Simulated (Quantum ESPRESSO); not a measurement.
```
BiCs2KCl6
1.0
    0.00000     5.74727     5.74727
    5.74727     0.00000     5.74727
    5.74727     5.74727     0.00000
K Cs Bi Cl
1 2 1 6
Direct
  0.50000   0.50000   0.50000
  0.75000   0.75000   0.75000
  0.25000   0.25000   0.25000
  0.00000   0.00000   0.00000
  0.76330   0.23670   0.23670
  0.23670   0.76330   0.76330
  0.23670   0.76330   0.23670
  0.76330   0.23670   0.76330
  0.23670   0.23670   0.76330
  0.76330   0.76330   0.23670
```
The geometry is a computed Materials Project entry, not a measured one. It is Cs2KBiCl6 in Fm-3m; whether this form has been observed was not checked. Stability against distortions was not tested.

A lattice sum over point charges, one formal value an element (Cs +1, K +1, Bi +3, Cl -1), with no Sternheimer factor, costs far less than a self-consistent run. Taken along the main axis of each site's self-consistent tensor, it gives:

```tsv
site	V along that axis, point charges (a.u.)
Cl (atoms 5, 6, 7, 8, 9, 10)	0.038
```

Q: How do the values of a PBE PAW density (pw.x of a modified build of Quantum ESPRESSO, JTH datasets) with the all-electron reconstruction of Petrilli and co-workers compare?

A: 
```json
[
 {"site": "Cl", "Vzz, PAW (a.u.)": "0.904", "PAW over point charges": "24"}
]
```
  Cores are frozen. Against all-electron runs on small test molecules, this scheme's |Vzz| missed by −3 to −9 % on Cl.
